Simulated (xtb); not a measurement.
C2H9NOSi2, SMILES N[Si@H]1OCC[SiH2]1. All values are semi-empirical tight-binding results from xtb (GFN2-xTB unless named), good for trends rather than for accurate numbers. Geometry: GFN2-xTB. The structure was generated by enumeration; whether it is a known compound was not checked. One conformer was computed; it need not be the lowest.

Optimised geometry:

Bonded distances (Å): N1–Si2 1.722, N1–H7 1.007, N1–H8 1.006, Si2–O3 1.647, Si2–Si6 2.301, Si2–H9 1.465, O3–C4 1.402, C4–C5 1.532, C4–H10 1.096, C4–H11 1.098, C5–Si6 1.921, C5–H12 1.091, C5–H13 1.088, Si6–H14 1.467, Si6–H15 1.469. Angles (°): Si2–N1–H7 119.0, Si2–N1–H8 118.2, H7–N1–H8 109.3, N1–Si2–O3 112.3, N1–Si2–Si6 117.2, N1–Si2–H9 104.5, O3–Si2–Si6 93.9, O3–Si2–H9 108.1, Si6–Si2–H9 120.2, Si2–O3–C4 120.0, O3–C4–C5 112.6, O3–C4–H10 106.7, O3–C4–H11 108.9, C5–C4–H10 111.1, C5–C4–H11 109.5, H10–C4–H11 108.0, C4–C5–Si6 107.5, C4–C5–H12 108.7, C4–C5–H13 108.9, Si6–C5–H12 109.6, Si6–C5–H13 115.0, H12–C5–H13 107.2, Si2–Si6–C5 90.3, Si2–Si6–H14 122.8, Si2–Si6–H15 116.8, C5–Si6–H14 108.2, C5–Si6–H15 108.4, H14–Si6–H15 107.8.
Charge 0, spin multiplicity 1.

Computed properties:
```yaml
orbital_gap: 4.44 eV
dipole_moment: 0.59 D
zero_point_energy: 68.7 kcal/mol
G − E(el) at 298.15 K (modified RRHO): 48.1 kcal/mol
static polarisability (D4 model): 91.3 bohr³
solvation energy, GFN2-xTB/ALPB(water): -2.3 kcal/mol
solvation energy, GFN2-xTB/ALPB(dmf): -6.4 kcal/mol
```

Computed atomic charges and the Wiberg bond orders between heavy atoms:
charges (e) N1 -0.43, Si2 0.48, O3 -0.40, C4 0.09, C5 -0.18, Si6 0.38, H7 0.15, H8 0.15, H9 -0.09, H10 0.03, H11 0.00, H12 0.02, H13 0.02, H14 -0.10, H15 -0.11. Bond orders N1–Si2 1.10, Si2–O3 1.12, O3–C4 0.99, C4–C5 1.01, Si2–Si6 0.80, C5–Si6 0.89.
